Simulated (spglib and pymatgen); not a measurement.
This cell was written in a non-standard basis with a shifted origin.

```
CELL_PARAMETERS angstrom
      2.53523     2.75565     7.03085
     -3.81711     6.04000     3.52163
     -3.02303   -10.09689    -3.97765
ATOMIC_POSITIONS crystal
  Cl 0.68993 0.94576 0.41203
  Cl 0.68993 0.47818 0.41203
  Cl 0.22235 0.94576 0.41203
  Cl 0.68993 0.41334 0.87961
  Cl 0.15751 0.94576 0.87961
  Cl 0.68993 0.94576 0.87961
  Dy 0.68993 0.94576 0.64582
  K  0.68993 0.94576 0.14582
  Rb 0.18993 0.44576 0.39582
  Rb 0.18993 0.44576 0.89582
```

Q: Reduce this cell to its standard setting and name the space group.

A: Cubic, point group m-3m, Pearson symbol cF40; the primitive cell holds 10 atoms. Sites, in one of the equivalent choices of origin:

Space group Fm-3m (No. 225); a = 11.2653 Å, b = 11.2653 Å, c = 11.2653 Å, α = 90.00°, β = 90.00°, γ = 90.00°

```csv
atom,site,symmetry,x,y,z
K,4b,m-3m,0.5000,0.5000,0.5000
Rb,8c,-43m,0.2500,0.2500,0.2500
Dy,4a,m-3m,0.0000,0.0000,0.0000
Cl,24e,4m.m,0.0000,0.0000,0.2338
```

Coordinates from mp-1114044 of the Materials Project (computed, not measured). (spglib and pymatgen; tolerance 0.01 Å.)
